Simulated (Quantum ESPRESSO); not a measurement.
Quantum ESPRESSO run on NaI (Fm-3m, 2 atoms in the cell): zone-centre phonon calculation.

Method: LDA (PZ), GBRV 1.5 ultrasoft (LDA) pseudopotentials (plane waves; Quantum ESPRESSO).

```
CELL_PARAMETERS angstrom
     -3.24471     0.00000     3.24471
      0.00000     3.24471     3.24471
     -3.24471     3.24471     0.00000
ATOMIC_POSITIONS crystal
  Na 0.00000 0.00000 0.00000
  I  0.50000 0.50000 0.50000
```

Reference input (self-consistent single point, DFT, LDA (PZ), plane waves, GBRV 1.5 ultrasoft (LDA) pseudopotentials): ecutwfc = 40 Ry; ecutrho = 200 Ry; occupations = smearing; smearing = fermi-dirac; degauss = 0.000734986 Ry; potentials = {Na: na_lda_v1.5.uspp.F.UPF, I: i_lda_v1.uspp.F.UPF}; K_POINTS = automatic 7 7 7 0 0 0; conv_thr = 1e-10 Ry; mixing_beta = 0.4. This run's input differs from it in these lines:

```diff
@@ -13,7 +13,6 @@
    ntyp = 2
-   ecutwfc = 40
-   ecutrho = 200
-   occupations = 'smearing'
-   smearing = 'fermi-dirac'
-   degauss = 0.000734986
+   ecutwfc = 60
+   ecutrho = 300
+   occupations = 'fixed'
+   nbnd = 12
 /
```

Step 2 (ph.x):

```fortran
phonons at the zone centre
&INPUTPH
   outdir = './tmp/'
   tr2_ph = 1.0d-14
   fildyn = 'dyn.G'
   epsil = .true.
/
0.0 0.0 0.0
```

Step 3 (dynmat.x):

```fortran
&INPUT
   fildyn = 'dyn.G'
   asr = 'crystal'
/
```

The program printed (abridged):

Output of step 1:

```
     Self-consistent Calculation

     iteration #  1     ecut=    60.00 Ry     beta= 0.40

---- Real-time Memory Report at c_bands before calling an iterative solver
           171 MiB given to the printing process from OS
            43 MiB allocation reported by mallinfo(arena+hblkhd)
------------------

     Threshold (ethr) on eigenvalues was too large:
     Diagonalizing with lowered threshold

---- Real-time Memory Report at c_bands before calling an iterative solver
           190 MiB given to the printing process from OS
            53 MiB allocation reported by mallinfo(arena+hblkhd)
------------------

   [... lines left out ...]

---- Real-time Memory Report at c_bands before calling an iterative solver
           202 MiB given to the printing process from OS
            65 MiB allocation reported by mallinfo(arena+hblkhd)
------------------

     total energy              =    -160.00763442 Ry
     estimated scf accuracy    <          2.8E-10 Ry

     iteration #  9     ecut=    60.00 Ry     beta= 0.40

---- Real-time Memory Report at c_bands before calling an iterative solver
           203 MiB given to the printing process from OS
            66 MiB allocation reported by mallinfo(arena+hblkhd)
------------------
     End of self-consistent calculation

     highest occupied, lowest unoccupied level (ev):     1.4097    4.7168

!    total energy              =    -160.00763442 Ry
     estimated scf accuracy    <          9.5E-11 Ry

     convergence has been achieved in   9 iterations

     Forces acting on atoms (cartesian axes, Ry/au):

     atom    1 type  1   force =     0.00000000    0.00000000    0.00000000
     atom    2 type  2   force =     0.00000000    0.00000000    0.00000000

     Total force =     0.000000     Total SCF correction =     0.000000

          total   stress  (Ry/bohr**3)                   (kbar)     P=      -17.20
  -0.00011692   0.00000000   0.00000000          -17.20        0.00        0.00
   0.00000000  -0.00011692  -0.00000000            0.00      -17.20       -0.00
   0.00000000  -0.00000000  -0.00011692            0.00       -0.00      -17.20

   JOB DONE.
```

Output of step 2:

```
     Reading xml data from directory:

     ./tmp/pwscf.save/

     G-vector sticks info
     --------------------
     sticks:   dense  smooth     PW     G-vecs:    dense   smooth      PW
     Sum        1555    1237    367                40533    28811    4621

     Reading collected, re-writing distributed wavefunctions in ./tmp/

     Number and degeneracy of irreps per q-point
       N         xq(1)         xq(2)         xq(3)   N irreps
       1   0.000000000   0.000000000   0.000000000       2
        3   3

     Calculation of q =    0.0000000   0.0000000   0.0000000

     phonons at the zone centre

     bravais-lattice index     =            2
     lattice parameter (alat)  =      12.2632  a.u.
     unit-cell volume          =     461.0545 (a.u.)^3
   [... lines left out ...]
     Q(r) pseudized with  8 coefficients,  rinner =    1.500   1.500   1.500
                                                       1.500   1.500

     Mode symmetry, O_h (m-3m)  point group:

     Electric field:
     Dielectric constant
     Born effective charges as d Force / d E

     Atomic displacements:
     There are    2 irreducible representations

     Representation     1      3 modes -  To be done

     Representation     2      3 modes -  To be done

     Alpha used in Ewald sum =   2.8000
     Electric Fields Calculation

      iter #   1   av.it.:   6.0
      thresh= 1.000E-02 alpha_mix =  0.700 |ddv_scf|^2 =  8.178E-08

      iter #   2   av.it.:  14.5
      thresh= 2.860E-05 alpha_mix =  0.700 |ddv_scf|^2 =  7.175E-09

   [... 2 blocks of this kind left out ...]

      iter #   5   av.it.:  14.0
      thresh= 5.967E-08 alpha_mix =  0.700 |ddv_scf|^2 =  1.362E-15

     End of electric fields calculation
          Dielectric constant in cartesian axis

          (       3.467502884       0.000000000      -0.000000000 )
          (      -0.000000000       3.467502884      -0.000000000 )
          (      -0.000000000      -0.000000000       3.467502884 )

          Effective charges (d Force / dE) in cartesian axis without acoustic sum rule applied (asr)

           atom    1  Na    Mean Z*:        1.21038
      Ex  (        1.21038        0.00000        0.00000 )
      Ey  (        0.00000        1.21038       -0.00000 )
      Ez  (        0.00000       -0.00000        1.21038 )
           atom    2  I     Mean Z*:       -1.21455
      Ex  (       -1.21455       -0.00000       -0.00000 )
      Ey  (       -0.00000       -1.21455        0.00000 )
      Ez  (       -0.00000        0.00000       -1.21455 )

          Effective charges Sum: Mean:       -0.00417
   [... lines left out ...]
     freq (    3) =       0.487396 [THz] =      16.257778 [cm-1]
     freq (    4) =       2.816986 [THz] =      93.964528 [cm-1]
     freq (    5) =       2.816986 [THz] =      93.964528 [cm-1]
     freq (    6) =       2.816986 [THz] =      93.964528 [cm-1]
 **************************************************************************

     Mode symmetry, O_h (m-3m)  point group:

     freq (   1-   3) =         16.3  [cm-1]   --> T_1u G_15  G_4- I
     freq (   4-   6) =         94.0  [cm-1]   --> T_1u G_15  G_4- I
   JOB DONE.
```

Output of step 3:

```
     diagonalizing the dynamical matrix ...

 q =      0.00000000     0.00000000     0.00000000
 **************************************************************************
     freq (    1) =      -0.000000 [THz] =      -0.000001 [cm-1]
 (  0.634663   0.000000     0.298167  -0.000000     0.091098  -0.000000   )
 (  0.634663   0.000000     0.298167  -0.000000     0.091098  -0.000000   )
     freq (    2) =      -0.000000 [THz] =      -0.000001 [cm-1]
 ( -0.155371   0.000000     0.123352   0.000000     0.678708   0.000000   )
 ( -0.155371   0.000000     0.123352   0.000000     0.678708   0.000000   )
     freq (    3) =       0.000000 [THz] =       0.000001 [cm-1]
 ( -0.270300   0.000000     0.629190   0.000000    -0.176231   0.000000   )
 ( -0.270300   0.000000     0.629190   0.000000    -0.176231   0.000000   )
     freq (    4) =       2.800323 [THz] =      93.408734 [cm-1]
 (  0.983984   0.000000     0.000000   0.000000     0.000000   0.000000   )
 ( -0.178257   0.000000     0.000000   0.000000     0.000000   0.000000   )
     freq (    5) =       2.800323 [THz] =      93.408734 [cm-1]
 (  0.000000   0.000000    -0.983984   0.000000    -0.000000   0.000000   )

     Polarizability (A^3 units)
     multiply by 0.548697 for Clausius-Mossotti correction
        13.415395   -0.000000   -0.000000
         0.000000   13.415395   -0.000000
        -0.000000   -0.000000   13.415395

     IR activities are in (D/A)^2/amu units

# mode   [cm-1]    [THz]      IR
    1     -0.00   -0.0000    0.0000
    2     -0.00   -0.0000    0.0000
    3      0.00    0.0000    0.0000
    4     93.41    2.8003    1.7425
    5     93.41    2.8003    1.7425
    6     93.41    2.8003    1.7425

   JOB DONE.
```

The run converged in 9 iterations. 

Summary of the result:
```
Property                                                                                                Value
----------------------------------------------------------------------------------------  -------------------
Free energy E − TS                                                                              -2177.0148 eV
Top of the valence band (on the code's own zero)                                                      1.41 eV
Gap on the k-point mesh                                                                               3.31 eV
Pressure                                                                                            -1.72 GPa
Zone-centre frequencies (cm⁻¹; negative means imaginary)                                  0, 0, 0, 93, 93, 93
ε∞ at this k-point mesh, which may be far from converged in small-gap cells (xx, yy, zz)     3.47, 3.47, 3.47
Born charges at this mesh (mean of the diagonal, e)                                          Na 1.21, I -1.21
```

The starting cell has typed, rounded lattice constants, without a prior relaxation at this level. Its lattice was rescaled by up to half a per cent. Spin-orbit coupling is off. The frequencies listed for the zone centre hold no LO-TO term.
